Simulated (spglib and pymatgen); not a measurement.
Space group Fm-3 (No. 202); a = b = c = 10.6628 Å, α = β = γ = 90.00°

```csv
atom,site,symmetry,x,y,z
Tl,8c,23.,0.2500,0.2500,0.2500
B,48h,m..,0.0000,0.0828,0.1351
H,48h,m..,0.0000,0.1399,0.2321
```

Question: Describe the stacking of atomic layers parallel to (001) and the surface mesh of an ideal cut.

Answer: Surface mesh 7.540 Å × 7.540 Å, angle 90.0°, area 56.85 Å². The stacking repeats (up to a lateral shift) every 5.331 Å. Layers (atoms within 0.1 Å grouped), per mesh:

```tsv
layer	height (Å)	atoms	gap to next (Å)
1	0.00	H2	0.19
2	0.19	Tl2	0.19
3	0.38	H2	1.01
4	1.39	H2 B2	0.58
5	1.97	B2	0.88
6	2.86	B4 H4	0.88
7	3.74	B2	0.58
8	4.32	B2 H2	1.01
```

The structure is the DFT-relaxed one (GGA, GGA+U or r2SCAN) of Materials Project entry mp-23691. Worked out with spglib and pymatgen to 0.01 Å.
